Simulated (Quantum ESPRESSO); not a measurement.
Quantum ESPRESSO is run on CsPbI3 (Pm-3m, 5 atoms in the cell), and the run fails. The aim is a self-consistent single point with DFT, PBE, plane waves, PseudoDojo standard norm-conserving (PBE) pseudopotentials.

Cell that was meant: a = 6.2431 Å, b = 6.2431 Å, c = 6.2431 Å, α = 90.00°, β = 90.00°, γ = 90.00°.

Part of the input:

```fortran
Cs   132.9055  Cs.upf
Pb   207.2000  Pb.upf
I    126.9045  I.upf
ATOMIC_POSITIONS {crystal}
Cs    0.50000000    0.50000000    0.50000000
Pb    0.00000000    0.00000000    0.00000000
I     0.00000000    0.00000000    0.50000000
```

The program printed (abridged):

```
 %%%%%%%%%%%%%%%%%%%%%%%%%%%%%%%%%%%%%%%%%%%%%%%%%%%%%%%%%%%%%%%%%%%%%%%%%%%%%%
     Error in routine cell_base_init (1):
     ibrav=0: must read cell parameters
 %%%%%%%%%%%%%%%%%%%%%%%%%%%%%%%%%%%%%%%%%%%%%%%%%%%%%%%%%%%%%%%%%%%%%%%%%%%%%%

     stopping ...
```

### Question
Read the log: what does the program object to, and what is the fix?

### Answer
The fault is no cell vectors for a free lattice. A free lattice needs its vectors. To fix it, add the cell. The program stopped before any SCF iteration.

The sound input it was made from differs as follows (other fixes are possible):
```diff
+CELL_PARAMETERS {bohr}
+  11.79781909     0.00000000     0.00000000
+   0.00000000    11.79781909     0.00000000
+   0.00000000     0.00000000    11.79781909
```

With that input, the run converged in 9 iterations: free energy E − TS -3599.1542 eV; pressure 0.92 GPa (DFT, PBE, plane waves, PseudoDojo standard norm-conserving (PBE) pseudopotentials).

On the sound input: the starting cell comes from a database of computed structures (which also holds hypothetical and non-ambient phases and stackings), without a prior relaxation at this level. Its lattice was rescaled by a random factor within 2.5 % of one.
